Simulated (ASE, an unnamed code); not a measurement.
# Al2P3H3O9 (P6_3/m) (136 atoms): geometry optimisation, part 2 of 2

Aim: bring Al2P3H3O9 (P6_3/m) (136 atoms) to a nearby minimum of the energy and see what moves.

unnamed code; Kohn-Sham DFT, RPBE+D4, PAW (set soft_2), plane waves.

So far. Step 3 (Cell and atoms relaxed): The relaxation changed the energy by -82.4 meV/atom, and atoms moved by 0.13 Å r.m.s., 0.24 Å at most.

### Step 4. Distances and neighbours after relaxation

Bonds before and after, by the cutoffs listed below:

| pair | bonds before | bonds after | mean before (Å) | mean after (Å) | spread before (Å) | spread after (Å) |
| --- | --- | --- | --- | --- | --- | --- |
| O-P | 72 | 72 | 1.530 | 1.538 | 0.040 | 0.020 |
| O-Al | 96 | 96 | 1.889 | 1.905 | 0.090 | 0.076 |
| H-P | 24 | 24 | 1.271 | 1.398 | 0.043 | 0.000 |

Density 2.65 g/cm³, 10.85 Å³ an atom.

g(r), total and by pair (bins of 0.2 Å):

| r (Å) | total | O-O | O-H | O-P | O-Al | H-H | H-P |
| --- | --- | --- | --- | --- | --- | --- | --- |
| 1.30 | 0.81 | 0.00 | 0.00 | 0.00 | 0.00 | 0.00 | 12.95 |
| 1.50 | 1.93 | 0.00 | 0.00 | 10.30 | 0.00 | 0.00 | 0.00 |
| 1.70 | 0.00 | 0.00 | 0.00 | 0.00 | 0.00 | 0.00 | 0.00 |
| 1.90 | 1.70 | 0.00 | 0.00 | 0.00 | 13.60 | 0.00 | 0.00 |
| 2.10 | 0.00 | 0.00 | 0.00 | 0.00 | 0.00 | 0.00 | 0.00 |
| 2.30 | 1.14 | 0.00 | 4.46 | 0.00 | 0.00 | 9.90 | 0.00 |
| 2.50 | 0.97 | 3.45 | 0.00 | 0.00 | 0.00 | 0.00 | 0.00 |
| 2.70 | 1.28 | 4.34 | 0.00 | 0.00 | 0.00 | 0.00 | 0.00 |
| 2.90 | 0.34 | 0.00 | 1.84 | 0.00 | 0.00 | 0.00 | 0.00 |
| 3.10 | 1.09 | 1.15 | 0.00 | 1.67 | 0.00 | 0.00 | 2.50 |
| 3.30 | 0.69 | 0.00 | 2.15 | 0.00 | 0.00 | 0.00 | 0.00 |
| 3.50 | 1.25 | 1.38 | 0.00 | 2.04 | 1.92 | 0.00 | 0.00 |
| 3.70 | 1.19 | 1.52 | 0.00 | 1.18 | 1.72 | 6.85 | 1.86 |
| 3.90 | 1.00 | 0.00 | 1.03 | 2.69 | 1.67 | 0.00 | 0.00 |
| 4.10 | 0.93 | 0.34 | 0.00 | 1.49 | 1.51 | 0.00 | 3.02 |
| 4.30 | 0.89 | 0.00 | 1.78 | 0.92 | 1.37 | 2.56 | 0.00 |
| 4.50 | 1.39 | 1.31 | 1.20 | 0.80 | 1.22 | 0.00 | 3.67 |
| 4.70 | 1.37 | 1.73 | 4.03 | 0.36 | 0.00 | 0.00 | 1.07 |
| 4.90 | 0.64 | 0.93 | 1.35 | 0.00 | 0.00 | 0.00 | 0.00 |
| 5.10 | 1.25 | 1.68 | 0.61 | 1.27 | 0.97 | 0.00 | 0.00 |
| 5.30 | 0.93 | 0.96 | 0.59 | 1.48 | 0.00 | 0.00 | 4.39 |
| 5.50 | 0.65 | 0.72 | 0.27 | 1.07 | 0.80 | 0.00 | 0.00 |
| 5.70 | 0.80 | 1.34 | 0.00 | 0.51 | 0.74 | 1.50 | 0.00 |
| 5.90 | 1.19 | 0.48 | 0.95 | 2.56 | 2.12 | 0.00 | 0.69 |
| 6.10 | 0.82 | 0.00 | 2.18 | 0.21 | 1.31 | 1.28 | 0.00 |
| 6.30 | 1.08 | 1.52 | 1.85 | 0.41 | 0.62 | 1.23 | 0.00 |
| 6.50 | 0.86 | 0.25 | 0.96 | 1.14 | 1.73 | 0.00 | 1.73 |
| 6.70 | 1.12 | 1.93 | 1.09 | 0.37 | 0.55 | 0.00 | 0.55 |

Bonds by pair of elements; cutoffs follow the first minimum of g(r), held within bounds set by covalent radii, and pairs that aren't listed don't count as bonded:

| pair A-B | cutoff (Å) | bonds | mean length (Å) | spread (Å) | shortest (Å) | B about A | A about B |
| --- | --- | --- | --- | --- | --- | --- | --- |
| O-P | 1.98 | 72 | 1.54 | 0.02 | 1.52 | 1 | 3 |
| O-Al | 2.38 | 96 | 1.91 | 0.076 | 1.83 | 1.33 | 6 |
| H-P | 1.73 | 24 | 1.40 | 0 | 1.40 | 1 | 1 |

How many atoms have how many bonded neighbours:

| element | mean | 1 | 2 | 3 | 4 | 6 |
| --- | --- | --- | --- | --- | --- | --- |
| Al | 6 | 0 | 0 | 0 | 0 | 16 |
| H | 1 | 24 | 0 | 0 | 0 | 0 |
| O | 2.33 | 0 | 48 | 24 | 0 | 0 |
| P | 4 | 0 | 0 | 0 | 24 | 0 |

Bond angles, per cent of each kind in bins of 5°:

| angle (°) | O-Al-O | Al-O-P | H-P-O | O-P-O | Al-O-Al |
| --- | --- | --- | --- | --- | --- |
| 75–80 | 20.0 | 0.0 | 0.0 | 0.0 | 0.0 |
| 80–85 | 0.0 | 0.0 | 0.0 | 0.0 | 0.0 |
| 85–90 | 0.0 | 0.0 | 0.0 | 0.0 | 100.0 |
| 90–95 | 40.0 | 0.0 | 0.0 | 0.0 | 0.0 |
| 95–100 | 20.0 | 0.0 | 0.0 | 0.0 | 0.0 |
| 100–105 | 0.0 | 0.0 | 0.0 | 0.0 | 0.0 |
| 105–110 | 0.0 | 0.0 | 100.0 | 0.0 | 0.0 |
| 110–115 | 0.0 | 0.0 | 0.0 | 100.0 | 0.0 |
| 115–120 | 0.0 | 0.0 | 0.0 | 0.0 | 0.0 |
| 120–125 | 0.0 | 0.0 | 0.0 | 0.0 | 0.0 |
| 125–130 | 0.0 | 50.0 | 0.0 | 0.0 | 0.0 |
| 130–135 | 0.0 | 0.0 | 0.0 | 0.0 | 0.0 |
| 135–140 | 0.0 | 0.0 | 0.0 | 0.0 | 0.0 |
| 140–145 | 0.0 | 50.0 | 0.0 | 0.0 | 0.0 |
| 145–150 | 0.0 | 0.0 | 0.0 | 0.0 | 0.0 |
| 150–155 | 0.0 | 0.0 | 0.0 | 0.0 | 0.0 |
| 155–160 | 0.0 | 0.0 | 0.0 | 0.0 | 0.0 |
| 160–165 | 20.0 | 0.0 | 0.0 | 0.0 | 0.0 |

Bond angles (no mean is given where the spread exceeds 20°):

| angle | count | mean (°) | spread (°) |
| --- | --- | --- | --- |
| O-Al-O | 240 | - | - |
| Al-O-P | 96 | 135 | 5.8 |
| H-P-O | 72 | 107 | 0.2 |
| O-P-O | 72 | 112 | 1.8 |
| Al-O-Al | 24 | 89 | 0 |

Bond length by coordination (bonds to H left out):

| element | coordination | atoms | mean bond length (Å) |
| --- | --- | --- | --- |
| O | 2 | 48 | 1.68 |
| O | 3 | 24 | 1.84 |

Rings of the network by King's shortest-path rule, up to 12 atoms, one path for each pair of neighbours; H, halogens, alkali and alkaline-earth atoms are left out, and the last column divides by all other atoms, bonded or not:

| ring size (atoms) | rings | per network atom |
| --- | --- | --- |
| 4 | 24 | 0.214 |
| 8 | 48 | 0.429 |
| 10 | 96 | 0.857 |

By these cutoffs all Al atoms have 6, all H atoms have 1, 67 % of O atoms have 2 and all P atoms have 4 bonded neighbours. Rings of 10 atoms are the most common (57 % of those counted); sizes run from 4 to 10.

### Step 5. Single point at the relaxed geometry

One more single point at the end of the walk gives the fuller output and checks the residual forces.

input.yaml reads:

```yaml
crystal:
  lattice:
    - [15.45064, -0.00025, -0.00017]
    - [-7.72553, 13.38145, -4.0e-05]
    - [-8.0e-05, -7.0e-05, 7.13626]
  atoms:
    - { symbol: Al, position: [0.1664, 0.33314, 0.94428] }
    - { symbol: Al, position: [0.33313, 0.16657, 0.44426] }
    - { symbol: Al, position: [0.33313, 0.16658, 0.05505] }
    - { symbol: Al, position: [0.16639, 0.33313, 0.55506] }
    - { symbol: H, position: [0.08868, 0.07433, 0.24967] }
    - { symbol: H, position: [0.42527, 0.01426, 0.24965] }
    - { symbol: H, position: [0.48535, 0.41102, 0.24964] }
    - { symbol: H, position: [0.41086, 0.42539, 0.74962] }
    - { symbol: H, position: [0.07419, 0.48538, 0.74966] }
    - { symbol: H, position: [0.01404, 0.08868, 0.74964] }
    - { symbol: P, position: [0.02596, 0.3479, 0.24967] }
    - { symbol: P, position: [0.15168, 0.17799, 0.24967] }
    - { symbol: P, position: [0.32156, 0.47357, 0.24965] }
    - { symbol: P, position: [0.47357, 0.15186, 0.74966] }
    - { symbol: P, position: [0.34785, 0.32172, 0.74965] }
    - { symbol: P, position: [0.17794, 0.02615, 0.74967] }
    - { symbol: O, position: [0.08672, 0.37008, 0.06984] }
    - { symbol: O, position: [0.12946, 0.21651, 0.06983] }
    - { symbol: O, position: [0.28304, 0.41284, 0.06978] }
    - { symbol: O, position: [0.41284, 0.12964, 0.56978] }
    - { symbol: O, position: [0.37008, 0.28319, 0.56983] }
    - { symbol: O, position: [0.21652, 0.08687, 0.56983] }
    - { symbol: O, position: [0.4128, 0.12963, 0.92947] }
    - { symbol: O, position: [0.37006, 0.2832, 0.92951] }
    - { symbol: O, position: [0.21648, 0.08689, 0.92952] }
    - { symbol: O, position: [0.08669, 0.37007, 0.42953] }
    - { symbol: O, position: [0.12944, 0.2165, 0.42951] }
    - { symbol: O, position: [0.283, 0.41282, 0.42948] }
    - { symbol: O, position: [0.43609, 0.23812, 0.24963] }
    - { symbol: O, position: [0.26159, 0.19799, 0.24969] }
    - { symbol: O, position: [0.3017, 0.06363, 0.24966] }
    - { symbol: O, position: [0.06344, 0.26161, 0.74968] }
    [... 98 atom lines left out ...]
    - { symbol: O, position: [0.93603, 0.73813, 0.24968] }
    - { symbol: O, position: [0.76152, 0.69801, 0.24967] }
    - { symbol: O, position: [0.80165, 0.56365, 0.24966] }
    - { symbol: O, position: [0.56338, 0.76163, 0.74965] }
    - { symbol: O, position: [0.73789, 0.80176, 0.74966] }
    - { symbol: O, position: [0.69777, 0.93613, 0.74969] }
kpoints:
  mp_grid: { grid: [1, 1, 2] }
hamiltonian:
  xc: rpbe
  dispersion: d4
scf:
  occupations: { method: gaussian, width: 0.05 }
output:
  forces: true
  stress: true
  populations: intrinsic
  dos:
    method: { smearing: { sigma: 0.15 } }
    de: 0.1
    projected: { site_lists: { Al: [Al], H: [H], O: [O], P: [P] } }
  eigenvalues: true
  write_density: true
  write_potential: true
  volumetric_format: npy
```

Launch:

```console
$ dft run input.yaml --threads 4 --pin off --max-ram 8192MiB --backend cpu --events-out ev --progress --plain --runs-dir out
```

Numbers of over 12 decimals in the logs are rounded to 6 here.

The program printed:

```text
[...]
Crystal: 136 atoms, lattice volume = 1475.422 Å³
Basis set: ecut = 420 eV, 28847 PW (Γ), exchange–correlation on 216×216×96 points (8 copies of the dense FFT grid, shifted against one another)
Bands: 448, of which v1, the nominal top of the filled ones, is band 312 counted from 1 (311 counted from 0)
Symmetry: 1 space group operations
[...]
k-points: 2
[...]
SCF iter   1: F=—  HF=-68370.048568 eV  |F-HF|=—  |Δ(HF+E_count)|=         —  Δρ=4.57e-3  dr2=2.71e-1  ethr=1.77e-3  ⟨swp⟩=7.0  Hψ=4762  notcnv=0  defer=113
[...]
SCF iter   8: F=-68370.054724 eV  HF=-68370.054724 eV  |F-HF|=2.76e-8  |Δ(HF+E_count)|=   1.59e-7  Δρ=1.47e-6  dr2=2.49e-8  ethr=1.60e-11  ⟨swp⟩=23.5  Hψ=8828  notcnv=0
SCF 1 converged in 8 iterations: F = -68370.054724 eV  dr2 = 2.49e-8
[...]
SCF converged after 8 iterations
Free energy (F): -68370.054724 eV
[...]
Internal energy: -68370.054724 eV  (E = F + TS)
E sigma→0 (E₀):  -68370.054724 eV
Fermi energy:    6.424478 eV
[...]
--- Forces (eV/Å), atoms counted from 1 ---
  atom   1  Al     0.00057574    -0.00085805     0.00402792
  atom   2  Al     0.00129912    -0.00006072     0.00491025
  atom   3  Al    -0.00139565    -0.00096760    -0.00449627
  atom   4  Al    -0.00051091     0.00034628    -0.00488389
  atom   5  H      0.00001352     0.00166693    -0.00028795
  atom   6  H     -0.00287356    -0.00092620    -0.00028208
  atom   7  H      0.00153295    -0.00096652    -0.00001165
  atom   8  H     -0.00014002    -0.00488494     0.00058754
  atom   9  H      0.00404352     0.00181906     0.00043571
  atom  10  H     -0.00390240     0.00240848    -0.00024911
  atom  11  P      0.00651633     0.00772593    -0.00308022
  atom  12  P     -0.00257079    -0.00347344     0.00169730
  atom  13  P      0.00744454    -0.00448025    -0.00059540
  atom  14  P     -0.00016213    -0.00977890    -0.00311449
[...]
atom 135  O     -0.00979419    -0.00249103    -0.00011456
  atom 136  O      0.00332578    -0.00287842    -0.00037736
  max |Σ_I F_I| component: 2.83e-5 eV/Å
--- Stress (GPa, compression-positive) ---
       -0.027082      -0.001451       0.000034
       -0.001442      -0.026690       0.000432
        0.000034       0.000432       0.012695
  P = ⅓ Tr σ = -0.0137 GPa (-0.137 kbar)
--- Band table (eV) ---
[...]
--- intrinsic populations: 136 sites ---
  site symbol       q [e]
     0     Al      1.7210
     1     Al      1.7211
     2     Al      1.7211
[...]
135      O      6.8745
  spilling = 0.000000 (of n_electrons = 624.000000)
```

Wall time 2.5 min (4 threads of Arm Neoverse N1, shared host); peak memory 5.9 GiB.

The run gave:

```
free energy                                      : -68370.0547 eV
free energy per atom                             : -502.7210 eV/atom
SCF cycles                                       : 8
pressure                                         : -0.01369 GPa
r.m.s. force component                           : 0.00304 eV/Å
longest force                                    : 0.0141 eV/Å
Fermi energy                                     : 6.424 eV
gap (highest filled to lowest empty level) : 6.511 eV
```

Intrinsic-atomic-orbital charges by element and coordination:

| element | coordination | atoms | mean charge (e) | spread | least | most |
| --- | --- | --- | --- | --- | --- | --- |
| Al | all | 16 | 1.28 | 0 | 1.28 | 1.28 |
| H | all | 24 | -0.111 | 0 | -0.111 | -0.111 |
| O | all | 72 | -0.891 | 0.0116 | -0.899 | -0.875 |
| O | 2 | 48 | -0.899 | 0 | -0.899 | -0.899 |
| O | 3 | 24 | -0.875 | 0 | -0.875 | -0.875 |
| P | all | 24 | 1.93 | 0 | 1.93 | 1.93 |

States in the cell by windows of 1 eV, zero at the Fermi level; the larger projections on atomic orbitals stand beside the total:

| from (eV) | to (eV) | total | O p | P p | H s |
| --- | --- | --- | --- | --- | --- |
| -10 | -9 | 25.6 | 16.5 | 4.3 | 1.2 |
| -9 | -8 | 71.8 | 45.4 | 14.6 | 4.0 |
| -8 | -7 | 35.4 | 21.4 | 8.1 | 2.8 |
| -7 | -6 | 49.7 | 40.0 | 1.8 | 1.8 |
| -6 | -5 | 60.9 | 53.6 | 1.3 | 2.2 |
| -5 | -4 | 115.6 | 102.9 | 1.5 | 5.8 |
| -4 | -3 | 60.7 | 55.9 | 0.6 | 2.5 |
| -3 | 3 | 0.0 | 0.0 | 0.0 | 0.0 |
| 3 | 4 | 13.9 | 1.2 | 3.1 | 3.0 |
| 4 | 5 | 49.2 | 5.7 | 16.2 | 3.5 |

Between -24 and -10 eV lie 204 more states.

The levels nearest the highest filled one (over half full), pooled over k-points and spins:

| level less the highest filled one (eV) | occupation |
| --- | --- |
| -0.136 | 2 |
| -0.135 | 2 |
| -0.0516 | 2 |
| -0.051 | 2 |
| -0.0507 | 2 |
| 0 | 2 |
| 6.51 | 0 |
| 6.79 | 0 |
| 6.79 | 0 |
| 6.79 | 0 |
| 6.79 | 0 |
| 6.79 | 0 |

Valence density in the ab plane at fractional z = 0.250, with atoms of H and P and O within 0.2 Å of it. It is the smooth field of the valence electrons, not physical close to the nuclei.

Values in e/Å³, 13 rows by 16 columns, each cell a mean:
```
0.3 0.1 0.0 0.1 0.4 0.4 0.4 0.2 0.3 0.1 0.0 0.1 0.4 0.4 0.4 0.2
0.6 0.4 0.1 0.1 0.2 0.1 0.0 0.7 0.6 0.4 0.1 0.1 0.2 0.1 0.0 0.7
0.4 0.1 0.1 0.1 0.1 0.1 0.3 1.4 0.4 0.1 0.1 0.1 0.1 0.1 0.3 1.4
0.1 0.1 0.4 1.1 3.4 0.4 2.5 2.8 0.1 0.1 0.4 1.1 3.4 0.4 2.5 2.8
0.0 0.5 0.5 1.3 1.3 0.4 0.2 0.1 0.0 0.5 0.5 1.3 1.3 0.4 0.2 0.1
0.1 0.9 0.2 0.1 3.0 2.7 0.3 0.2 0.1 0.9 0.2 0.1 3.0 2.7 0.3 0.2
0.1 0.1 0.0 0.1 1.0 0.6 1.0 0.3 0.1 0.1 0.0 0.1 1.0 0.6 1.0 0.3
0.7 0.3 0.1 0.1 0.4 0.3 0.1 0.6 0.7 0.3 0.1 0.1 0.4 0.3 0.1 0.6
0.4 0.3 0.0 0.0 0.1 0.0 0.1 0.6 0.4 0.3 0.0 0.0 0.1 0.0 0.1 0.6
0.3 0.1 0.2 0.3 0.9 0.3 1.6 3.2 0.3 0.1 0.2 0.3 0.9 0.3 1.6 3.2
0.0 0.3 0.4 2.0 3.7 0.4 1.3 0.7 0.0 0.3 0.4 2.0 3.7 0.4 1.4 0.7
0.1 0.9 0.5 0.3 1.1 1.7 0.1 0.0 0.1 0.9 0.5 0.3 1.1 1.7 0.1 0.0
0.1 0.3 0.0 0.2 2.8 1.7 0.9 0.3 0.1 0.3 0.0 0.2 2.8 1.7 0.9 0.3
```
Columns run along a (15.5 Å), rows up along b (15.5 Å). Atoms in or near the plane, at fractional coordinates: H at (0.09, 0.07), H at (0.43, 0.01), H at (0.49, 0.41), P at (0.03, 0.35), P at (0.15, 0.18), P at (0.32, 0.47), O at (0.44, 0.24), O at (0.26, 0.20), O at (0.30, 0.06), H at (0.09, 0.57), H at (0.43, 0.51), H at (0.49, 0.91), P at (0.03, 0.85), P at (0.15, 0.68) and more.

Electrostatic potential energy in the ab plane at fractional z = 0.250, with atoms of H and P and O within 0.2 Å of it. With pseudopotentials it is smooth inside the atoms' cores, unlike the true potential.

Values in eV, 13 rows by 16 columns, each cell a mean:
```
  2   6   9   7 -28 -40   2   3   2   6   9   7 -28 -40   2   3
-41 -14   8   8   4   7   9 -10 -41 -13   8   8   4   7   9 -10
-26   4   8   8   9  10   7 -18 -27   4   8   8   9  10   7 -18
  9   5 -25 -18 -23   4 -17 -17   9   5 -25 -18 -23   4 -17 -17
  9 -12 -39 -10  -5   3   7  10   9 -12 -39 -10  -5   3   7  10
  7 -13   7   9 -19 -20   5   6   7 -13   7   9 -19 -20   5   6
  8   8  10   9 -20 -47 -13   2   8   8  10   9 -20 -47 -13   2
-13  -4   8   7 -14 -10   8  -7 -13  -4   8   7 -14 -10   8  -7
-53  -8   8   9   9  10   9 -10 -53  -8   8   9   9  10   9 -10
  2   8   2   1   0   8  -6 -25   2   8   2   1   0   8  -6 -25
 10  -6 -52 -28 -27   3  -5   4  10  -6 -52 -28 -27   3  -5   4
  8 -13  -8   7  -2  -9   8   9   8 -13  -8   7  -2  -9   8   9
  7  -1   9  10 -21 -30 -11  -1   7  -1   9  10 -21 -30 -11  -1
```
Columns run along a (15.5 Å; values clipped at the 3rd and 97th percentile), rows up along b (15.5 Å). Atoms in or near the plane, at fractional coordinates: H at (0.09, 0.07), H at (0.43, 0.01), H at (0.49, 0.41), P at (0.03, 0.35), P at (0.15, 0.18), P at (0.32, 0.47), O at (0.44, 0.24), O at (0.26, 0.20), O at (0.30, 0.06), H at (0.09, 0.57), H at (0.43, 0.51), H at (0.49, 0.91), P at (0.03, 0.85), P at (0.15, 0.68) and more.

Mean intrinsic-atomic-orbital charges: Al +1.28, H -0.11, O -0.89, P +1.93 e. The largest share in the top eV of filled states is O p (92 % of the projected weight), and in the lowest eV of empty states P p (35 % of the projected weight).

A closer look about Al104, one of the 16 Al atoms: 8 atoms, nearest first, numbered in the order of the input, with positions taken from that point.

| atom | x | y | z | distance (Å) | bonds | intrinsic-atomic-orbital charge (e) |
| --- | --- | --- | --- | --- | --- | --- |
| Al104 | 0.00 | 0.00 | 0.00 | 0.00 | 6 | 1.28 |
| O123 | -0.33 | 1.56 | 0.90 | 1.83 | 2 | -0.90 |
| O124 | -1.19 | -1.07 | 0.90 | 1.83 | 2 | -0.90 |
| O122 | 1.52 | -0.49 | 0.90 | 1.83 | 2 | -0.90 |
| O132 | -1.35 | 0.42 | -1.39 | 1.98 | 3 | -0.87 |
| O133 | 0.31 | -1.38 | -1.39 | 1.98 | 3 | -0.87 |
| O131 | 1.04 | 0.96 | -1.39 | 1.98 | 3 | -0.87 |
| Al105 | 0.00 | 0.00 | -2.78 | 2.78 | 6 | 1.28 |

The column of bonds counts only the pairs O-P within 1.98 Å, O-Al within 2.38 Å, H-P within 1.73 Å; other neighbours, such as metal atoms beside each other in a compound, aren't counted, and periodic images can show an atom twice.

### Step 6. What came out

- energy change in the relaxation: -82.38 meV/atom
- r.m.s. displacement: 0.127 Å
- largest displacement: 0.24 Å
- free energy per atom: -502.7210 eV/atom
- density: 2.646 g/cm³
- pressure: -0.01369 GPa
- r.m.s. force component: 0.00304 eV/Å
- gap (highest filled to lowest empty level): 6.511 eV
- wall time of the 3 DFT runs: 17 min

What this shows: Relaxation lowers the energy by 82.4 meV/atom and moves atoms by 0.13 Å r.m.s.; the r.m.s. force component goes from 1.9 to 0.0030 eV/Å, the pressure goes from 7.9 to -0.014 GPa, and the gap from 6.38 to 6.51 eV. Displacements are taken in the final cell, so they leave out its strain. By the final cutoffs no bond was broken or made. The cell shrank by 2.7 % in volume. From the first step to the last the energy fell by 11.204 eV, across changes of basis, and the largest move was 0.24 Å (H39). Judged within 0.08 Å, the space group went from P1 to P6_3/m. The H-P bonds change most in mean length: from 1.271 Å (spread 0.043) to 1.398 Å (spread 0.000). By these cutoffs all Al atoms have 6, all H atoms have 1, 67 % of O atoms have 2 and all P atoms have 4 bonded neighbours. The highest filled and lowest empty levels differ by 6.51 eV on the run's k-points; the mesh holds the band edges only if they fold onto it, so the gap at this level can be narrower or closed, while semilocal functionals tend to narrow gaps against experiment.

Caveats: Forces of over 1 eV/Å at the start, largest on P, show that the listed positions lie far from a minimum at this level.

[Logs are printed without paths, hosts, clocks, repeated set-up lines and the standing remarks that a program may print on its own settings, such as how far it seeks lower states.]

[Hosts, paths, dates, database ids (printed as entryN), source tags and the programs' standing remarks are cut or masked in the printed files.]
